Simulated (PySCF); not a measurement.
Gas-phase reaction: 3 ZnCl2 + 2 IF5 ⇌ ZnI2 + 6 ClF + 2 ZnF2

Method: PySCF energies plus ideal-gas RRHO corrections (1 bar). † marks an energy on the PBE0/def2-TZVP geometry and frequencies; other levels use their own. MP2 freezes the core. All species are closed-shell singlets. B3LYP is the form with VWN-RPA correlation. I: scalar-relativistic def2 core potential, no spin-orbit coupling. Zn: all electrons, no relativistic terms. MP2 isn't extrapolated to the basis-set limit.

```tsv
level	ΔH°(298 K), kJ
B3LYP/def2-TZVP†	980
HF/def2-TZVP†	806
M06-2X/def2-TZVP†	?
MP2/def2-SVP†	825
MP2/def2-TZVPP†	?
PBE/def2-SVP	?
PBE0/def2-QZVP†	1120
PBE0/def2-SVP†	?
ωB97X-V/def2-TZVP†	1047
```

**Question.** Complete the blanks.

**Answer.** 
- M06-2X/def2-TZVP†, ΔH°(298 K), kJ: 983
- MP2/def2-TZVPP†, ΔH°(298 K), kJ: 1182
- PBE/def2-SVP, ΔH°(298 K), kJ: 990
- PBE0/def2-SVP†, ΔH°(298 K), kJ: 891
